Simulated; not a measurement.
These are frozen-core CCSD(T)/def2-TZVPP // PBE0-D4/def2-TZVP values and carry that method's errors.

Input for the program:
```yaml
crystal:
  periodic: [false, false, false]
  atoms:
    - { symbol: C, position_ang: [-1.301386, -0.006602, 0.893328] }
    - { symbol: O, position_ang: [-0.76448, -0.198925, -0.396242] }
    - { symbol: Si, position_ang: [0.711407, 0.336742, -0.853528] }
    - { symbol: O, position_ang: [1.951583, -0.399594, -0.06765] }
    - { symbol: H, position_ang: [-2.366222, -0.242427, 0.860347] }
    - { symbol: H, position_ang: [-1.185095, 1.030836, 1.227815] }
    - { symbol: H, position_ang: [-0.819228, -0.663041, 1.6244] }
    - { symbol: H, position_ang: [0.762857, 0.072633, -2.310069] }
    - { symbol: H, position_ang: [0.868217, 1.769848, -0.507474] }
    - { symbol: H, position_ang: [2.118953, -1.322757, -0.262006] }
basis:
  gaussian: { orbitals: def2-TZVPP }
correlation:
  method: ccsd_t
```

Output:

```
Functional definition: HF
1295 factors; integrals over basis functions are off by at most 1.1e-3 eV
mean field evaluation 1: about -13062.8570 eV, gradient 4.5e1 eV
mean field evaluation 2: about -13063.1059 eV, gradient 4.5e1 eV
mean field evaluation 4: about -13066.9878 eV, gradient 3.5e0 eV
mean field evaluation 8: about -13067.0383 eV, gradient 1.9e-1 eV
mean field evaluation 16: about -13065.4928 eV, gradient 2.8e1 eV
mean field -13067.03838663 eV, -480.2048035520 hartree, gradient 2.3e-6 eV, S^2 0.000000; 0 other end points of the search recorded, 0 dependent functions left out
8 core orbitals not correlated
reference -13067.03838663 eV, -480.2048035520 hartree; 13, 13 occupied and 198, 198 virtual orbitals, 1295 factors
second order -21.16644924 eV of doubles, -0.00000000 eV of singles
cycle   1  -21.42869943 eV  change   -2.6e-1 eV  update   9.5e-2
cycle   2  -21.93485810 eV  change   -5.1e-1 eV  update   2.7e-2
cycle   3  -22.04695633 eV  change   -1.1e-1 eV  update   1.3e-2
cycle   4  -22.03480107 eV  change    1.2e-2 eV  update   2.9e-3
cycle   5  -22.03477294 eV  change    2.8e-5 eV  update   1.4e-3
cycle   6  -22.03542480 eV  change   -6.5e-4 eV  update   3.9e-4
cycle   7  -22.03520864 eV  change    2.2e-4 eV  update   1.6e-4
cycle   8  -22.03515995 eV  change    4.9e-5 eV  update   4.3e-5
cycle   9  -22.03517098 eV  change   -1.1e-5 eV  update   1.5e-5
perturbative correction -0.75849298 eV, -0.0278741027 hartree
Total energy: -13089.83205059 eV, -481.0424552523 hartree
```

Cost: roughly 2.8 core-minutes.
